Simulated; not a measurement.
**Parameter sweep on Y2Ir (Fd-3m, 6 atoms in the cell)**

```yaml
crystal:
  lattice:
    - [0.00000, 4.75873, 4.75873]
    - [4.75873, 0.00000, 4.75873]
    - [4.75873, 4.75873, 0.00000]
  atoms:
    - { symbol: Y, position: [0.12500, 0.12500, 0.12500] }
    - { symbol: Y, position: [0.62500, 0.12500, 0.12500] }
    - { symbol: Y, position: [0.12500, 0.62500, 0.12500] }
    - { symbol: Y, position: [0.12500, 0.12500, 0.62500] }
    - { symbol: Ir, position: [0.75000, 0.75000, 0.75000] }
    - { symbol: Ir, position: [0.50000, 0.50000, 0.50000] }
```

Base run A: PBEsol, default PAW files made with PBE, self-consistent single point.

Its settings: basis.ecutwfc = 420 eV; kpoints.mp_grid.grid = 6 6 6; hamiltonian.xc = pbesol; hamiltonian.pseudopotentials = {kind: paw} (the program's default PAW files); scf.occupations.method = cold; scf.occupations.width = 0.1 eV.

The starting cell was generated: these elements placed on a structure prototype, without a prior relaxation; it need not be a known phase or ordering of this composition. Spin polarisation is off. In the base run, with a pressure of about -13 GPa the cell is away from its equilibrium volume at this level. The program's pressure includes its estimate of the finite-basis (Pulay) stress.

ΔF is the free energy per atom less that of run A. 

The first pressure column holds the program's estimate of the finite-basis (Pulay) stress, which hides part of the cutoff error; the other is without it.

In some runs the Pulay estimate is large (up to 19 GPa), a sign of a cutoff far from converged.

Run A gave: pressure (GPa) -13.02; pressure at a fixed set of plane waves (GPa) -13.03.

Runs:
- B: lattice scaled by 0.97
- C: lattice scaled by 0.97; basis.ecutwfc: 420 eV → 250 eV
- D: lattice scaled by 0.985
- E: lattice scaled by 0.985; basis.ecutwfc: 420 eV → 250 eV
- F: lattice scaled by 1.015
- G: lattice scaled by 1.015; basis.ecutwfc: 420 eV → 250 eV
- H: lattice scaled by 1.03
- I: lattice scaled by 1.03; basis.ecutwfc: 420 eV → 250 eV
- J: basis.ecutwfc: 420 eV → 250 eV

Question: What does run E change against A?

Answer: The free energy rises by 465 meV/atom and the pressure goes from -13.02 to -13.21 GPa.

Question: What does run D change against A?

Answer: The free energy drops by 130 meV/atom and the pressure hardly changes (-13.02 to -13.12 GPa).

Question: What does run C change against A?

Answer: The free energy goes up by 331 meV/atom and the pressure goes from -13.02 to -13.35 GPa.

```csv
run,ΔF (meV/atom),pressure (GPa),pressure at a fixed set of plane waves (GPa)
A,0.00,-13.02,-13.03
B,-256.4,-13.09,-13.10
C,330.9,-13.35,-32.24
D,-130.0,-13.12,-13.13
E,464.9,-13.21,-31.58
F,132.4,-12.83,-12.83
G,725.0,-12.69,-29.61
H,266.4,-12.57,-12.58
I,857.7,-12.35,-28.60
J,593.0,-12.97,-30.60
```

Keys are those of the program.
